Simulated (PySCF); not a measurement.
Gas-phase reaction: CH₃SiH₃ + 2 C₃H₄ (propyne) ⇌ (CH₃)₃SiH + 4 CH

Method: PySCF energies (xtb for GFN2) plus ideal-gas RRHO corrections (1 bar). † marks an energy on the PBE0/def2-TZVP geometry and frequencies; other levels use their own. Open shells (unrestricted): CH (multiplicity 2); the rest are closed-shell singlets. GFN2 has no spin-polarisation term. Spin-orbit splitting is ignored; it lowers the true energy and changes the entropy of CH. B3LYP is the form with VWN-RPA correlation. Warning, spin contamination: CH (B3LYP/def2-TZVP†, BLYP/def2-TZVP†, PBE/def2-SVP, PBE0/def2-SVP†, r2SCAN/def2-TZVP†, ωB97M-V/def2-TZVP†, ωB97X-V/def2-TZVP†).

```
level               ΔH°(298 K), kJ
------------------  --------------
B3LYP/def2-TZVP†                 …
BLYP/def2-TZVP†               1886
GFN2-xTB                         …
PBE/def2-SVP                  2024
PBE0/def2-SVP†                   …
r2SCAN/def2-TZVP†             1899
ωB97M-V/def2-TZVP†            1883
ωB97X-V/def2-TZVP†               …
```

What belongs in the gaps?


- B3LYP/def2-TZVP†, ΔH°(298 K), kJ: 1872
- GFN2-xTB, ΔH°(298 K), kJ: 2393
- PBE0/def2-SVP†, ΔH°(298 K), kJ: 1957
- ωB97X-V/def2-TZVP†, ΔH°(298 K), kJ: 1867
